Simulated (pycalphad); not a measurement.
**Effect of Mg content in Cu-Mg**

Source of the numbers: pycalphad with the COST 507 light-alloy database (1999); pressure 1 atm. The data set is of 1999 and partly superseded. Amounts are mole fractions of atoms.

```csv
alloy,liquidus (K),first solid,solidus (K),phases at 575 K
Cu-12.12Mg (at.%),1172,FCC_A1,999,"FCC_A1 0.68, LAVES_C15 0.32"
Cu-24.25Mg (at.%),1034,LAVES_C15,999,"LAVES_C15 0.72, FCC_A1 0.28"
Cu-36.38Mg (at.%),1069,LAVES_C15,825,"LAVES_C15 0.92, CUMG2 0.08"
Cu-48.5Mg (at.%),(withheld),LAVES_C15,825,(withheld)
```

**Question.** Complete the blanks.

**Answer.** 
- Cu-48.5Mg (at.%), liquidus (K): 978
- Cu-48.5Mg (at.%), phases at 575 K: LAVES_C15 0.55, CUMG2 0.45

Database names, with the compositions (at.%) that they take in these runs: LAVES_C15: Cu 64-69 Mg 31-36; CUMG2: Mg 67 Cu 33. FCC_A1 is fcc.
